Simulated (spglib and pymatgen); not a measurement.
Space group C2/m (No. 12); a = 7.417 Å, b = 7.350 Å, c = 3.338 Å, α = γ = 90.00°, β = 110.66°

```
atom  site  symmetry       x       y       z
----  ----  --------  ------  ------  ------
Cu      2a       2/m  0.0000  0.0000  0.0000
H       8j         1  0.1161  0.3398  0.0658
O       4g         2  0.0000  0.2615  0.0000
F       4i         m  0.2760  0.5000  0.1770
```

Problem. Do the factor-group analysis of the Γ-point phonons.

Solution. Point group 2/m, 9 atoms in the primitive cell, 27 modes. Γ = 6Ag + 6Bg + 6Au + 9Bu. Acoustic: Au + 2Bu. IR active: 5Au + 7Bu. Raman active: 6Ag + 6Bg. Silent: none. (Labels as in phonopy's character tables, standard setting.)

Problem. State what symmetry allows for the dielectric, piezoelectric and elastic tensors.

Solution. 
| Item | Value |
|---|---|
| Point group | 2/m |
| Centre of inversion | yes |
| Chiral (Sohncke) group | no |
| Spontaneous polarisation | forbidden |
| Dielectric tensor | 4 independent; non-zero ε11, ε22, ε33, ε13 |
| Piezoelectric tensor | all zero |
| Elastic tensor | 13 independent; non-zero C11, C12, C13, C15, C22, C23, C25, C33, C35, C44, C46, C55, C66 |

(Cartesian frame: b along y, a along x; Voigt indices.)

The structure is the DFT-relaxed one (GGA, GGA+U or r2SCAN) of Materials Project entry mp-23795. Analysis: spglib and pymatgen, 0.01 Å.
